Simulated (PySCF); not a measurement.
Gas-phase reaction: 2 CrO₂F₂ + NO₂ ⇌ 2 CrO₃ + N + 2 F₂

Energies from PySCF (xtb for GFN2), thermal terms from the rigid-rotor harmonic-oscillator model, ideal gas at 1 bar. S°(298 K) at PBE0/def2-TZVP differs from the NASA 1993 table for CrO₃ (+11 J/mol/K); whether the harmonic model or the table's entry is off was not settled. † marks an energy on the PBE0/def2-TZVP geometry and frequencies; other levels use their own. MP2 freezes the core. Open shells (unrestricted): NO₂ (multiplicity 2), N (multiplicity 4); the rest are closed-shell singlets. GFN2 has no spin-polarisation term. B3LYP is the form with VWN-RPA correlation. MP2 isn't extrapolated to the basis-set limit; its ΔH°(298 K) is 1621.9 kJ in def2-SVP and 1573.7 kJ in def2-TZVPP. The harmonic model lacks anharmonicity and excited electronic states, which grow with temperature; levels with a mode under 35 cm⁻¹ are left out. Strong static correlation: CrO₃.

```json
[
 {"level": "B3LYP/def2-TZVP†", "ΔE electronic, kJ": "1595", "ΔH°(298 K), kJ": "1578", "ΔS°(298 K), J/K": "267", "ΔG°(1200 K), kJ": "1257"},
 {"level": "GFN2-xTB", "ΔE electronic, kJ": "2231", "ΔH°(298 K), kJ": "2213", "ΔS°(298 K), J/K": "257", "ΔG°(1200 K), kJ": "1904"},
 {"level": "HF/def2-TZVP†", "ΔE electronic, kJ": "1369", "ΔH°(298 K), kJ": "1352", "ΔS°(298 K), J/K": "267", "ΔG°(1200 K), kJ": "1032"},
 {"level": "MP2/def2-SVP†", "ΔE electronic, kJ": "1639", "ΔH°(298 K), kJ": "1622", "ΔS°(298 K), J/K": "267", "ΔG°(1200 K), kJ": "1301"},
 {"level": "PBE/def2-SVP", "ΔE electronic, kJ": "1668", "ΔH°(298 K), kJ": "1651", "ΔS°(298 K), J/K": "262", "ΔG°(1200 K), kJ": "1337"},
 {"level": "r2SCAN/def2-TZVP†", "ΔE electronic, kJ": "1647", "ΔH°(298 K), kJ": "1630", "ΔS°(298 K), J/K": "267", "ΔG°(1200 K), kJ": "1310"}
]
```
ΔH° is lowest at HF/def2-TZVP† and highest at GFN2-xTB. No reference value is set beside these.
